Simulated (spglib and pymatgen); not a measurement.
Al₄W in Cm

Space group Cm (No. 8); a = 5.238 Å, b = 17.684 Å, c = 5.199 Å, α = γ = 90.00°, β = 99.70°

```json
[
 {"atom": "Al", "site": "2a", "symmetry": "m", "x": "0.3531", "y": "0.5000", "z": "0.4860"},
 {"atom": "Al", "site": "2a", "symmetry": "m", "x": "0.4955", "y": "0.0000", "z": "0.8477"},
 {"atom": "Al", "site": "4b", "symmetry": "1", "x": "0.3440", "y": "0.0770", "z": "0.3107"},
 {"atom": "Al", "site": "4b", "symmetry": "1", "x": "0.1848", "y": "0.1182", "z": "0.7841"},
 {"atom": "Al", "site": "4b", "symmetry": "1", "x": "0.3244", "y": "0.3754", "z": "0.1936"},
 {"atom": "Al", "site": "4b", "symmetry": "1", "x": "0.3083", "y": "0.2342", "z": "0.4196"},
 {"atom": "Al", "site": "4b", "symmetry": "1", "x": "0.4768", "y": "0.2497", "z": "0.9284"},
 {"atom": "W", "site": "2a", "symmetry": "m", "x": "0.0096", "y": "0.0000", "z": "0.0068"},
 {"atom": "W", "site": "4b", "symmetry": "1", "x": "0.1702", "y": "0.3634", "z": "0.6700"}
]
```

**Question.** List all atoms of the conventional cell.

**Answer.** 30 atoms, in fractional coordinates:

```tsv
atom	x	y	z
Al	0.3531	0.5000	0.4860
Al	0.8531	0.0000	0.4860
Al	0.4955	0.0000	0.8477
Al	0.9955	0.5000	0.8477
Al	0.3440	0.0770	0.3107
Al	0.3440	0.9230	0.3107
Al	0.8440	0.4230	0.3107
Al	0.8440	0.5770	0.3107
Al	0.1848	0.1182	0.7841
Al	0.1848	0.8818	0.7841
Al	0.6848	0.3818	0.7841
Al	0.6848	0.6182	0.7841
Al	0.3244	0.3754	0.1936
Al	0.3244	0.6246	0.1936
Al	0.8244	0.1246	0.1936
Al	0.8244	0.8754	0.1936
Al	0.3083	0.2342	0.4196
Al	0.3083	0.7658	0.4196
Al	0.8083	0.2658	0.4196
Al	0.8083	0.7342	0.4196
Al	0.4768	0.2497	0.9284
Al	0.4768	0.7503	0.9284
Al	0.9768	0.2503	0.9284
Al	0.9768	0.7497	0.9284
W	0.0096	0.0000	0.0068
W	0.5096	0.5000	0.0068
W	0.1702	0.3634	0.6700
W	0.1702	0.6366	0.6700
W	0.6702	0.1366	0.6700
W	0.6702	0.8634	0.6700
```

Structure: Materials Project mp-30336, relaxed with DFT. By spglib and pymatgen, symprec 0.01 Å.
